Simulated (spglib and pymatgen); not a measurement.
This cell was written in a non-standard basis with a shifted origin.

```cif
data_Ba4Ir3NdO12
_chemical_formula_sum 'Ba4 Ir3 Nd1 O12'
_space_group_name_H-M_alt 'P 1'
_space_group_IT_number 1
_cell_length_a 6.00503
_cell_length_b 11.88174
_cell_length_c 13.93637
_cell_angle_alpha 75.514
_cell_angle_beta 132.867
_cell_angle_gamma 62.223
loop_
_space_group_symop_operation_xyz
  'x, y, z'
loop_
_atom_site_label
_atom_site_type_symbol
_atom_site_fract_x
_atom_site_fract_y
_atom_site_fract_z
_atom_site_occupancy
Ba1 Ba 0.38088 0.22146 0.22817 1
Ba2 Ba 0.69758 0.36916 0.54487 1
Ba3 Ba 0.86348 0.96406 0.71077 1
Ba4 Ba 0.54678 0.81636 0.39407 1
Ir1 Ir 0.30528 0.66426 0.15257 1
Ir2 Ir 0.12218 0.59276 0.96947 1
Ir3 Ir 0.93908 0.52126 0.78637 1
Nd1 Nd 0.12218 0.09276 0.96947 1
O1 O 0.35508 0.46776 0.20237 1
O2 O 0.84168 0.47456 0.22117 1
O3 O 0.40268 0.71096 0.71777 1
O4 O 0.16408 0.37566 0.53997 1
O5 O 0.24878 0.85426 0.09607 1
O6 O 0.88928 0.71776 0.73657 1
O7 O 0.08028 0.80986 0.39897 1
O8 O 0.49448 0.33846 0.87037 1
O9 O 0.74988 0.84706 0.06857 1
O10 O 0.99558 0.33126 0.84287 1
O11 O 0.43828 0.94236 0.75337 1
O12 O 0.80608 0.24316 0.18557 1
```

Q: Find the space group, the conventional cell and the occupied Wyckoff positions.

A: Monoclinic, point group 2/m, Pearson symbol mS40; the primitive cell holds 20 atoms. Sites, in one of the equivalent choices of origin:

Space group C2/m (No. 12); a = 10.404 Å, b = 5.999 Å, c = 10.790 Å, α = γ = 90.00°, β = 111.83°

| atom | site | symmetry | x | y | z |
|---|---|---|---|---|---|
| Ba | 4i | m | 0.1287 | 0.0000 | 0.3874 |
| Ba | 4i | m | 0.2236 | 0.5000 | 0.1482 |
| Nd | 2a | 2/m | 0.0000 | 0.0000 | 0.0000 |
| Ir | 4i | m | 0.4285 | 0.0000 | 0.2454 |
| Ir | 2d | 2/m | 0.0000 | 0.5000 | 0.5000 |
| O | 8j | 1 | 0.3843 | 0.2339 | 0.3665 |
| O | 4i | m | 0.2385 | 0.0000 | 0.1119 |
| O | 4i | m | 0.3750 | 0.0000 | 0.6079 |
| O | 8j | 1 | 0.4814 | 0.2357 | 0.1466 |

Coordinates from mp-1214660 of the Materials Project (computed, not measured). Analysis: spglib and pymatgen, 0.01 Å.
